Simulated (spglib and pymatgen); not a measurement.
## Yb4Ge6Ir7 in Im-3m

Space group Im-3m (No. 229); a = b = c = 8.3459 Å, α = β = γ = 90.00°

```json
[
 {"atom": "Yb", "site": "8c", "symmetry": ".-3m", "x": "0.2500", "y": "0.2500", "z": "0.2500"},
 {"atom": "Ge", "site": "12e", "symmetry": "4m.m", "x": "0.0000", "y": "0.0000", "z": "0.3167"},
 {"atom": "Ir", "site": "12d", "symmetry": "-4m.2", "x": "0.0000", "y": "0.2500", "z": "0.5000"},
 {"atom": "Ir", "site": "2a", "symmetry": "m-3m", "x": "0.0000", "y": "0.0000", "z": "0.0000"}
]
```

Do the factor-group analysis of the Γ-point phonons.

Point group m-3m, 17 atoms in the primitive cell, 51 modes. Γ = A1g + A2g + 2Eg + 2T1g + 2T2g + A2u + Eu + 7T1u + 3T2u. Acoustic: T1u. IR active: 6T1u. Raman active: A1g + 2Eg + 2T2g. Silent: A2g + 2T1g + A2u + Eu + 3T2u. (Labels as in phonopy's character tables, standard setting.)

Coordinates from mp-17578 of the Materials Project (computed, not measured). Analysis: spglib and pymatgen, 0.01 Å.
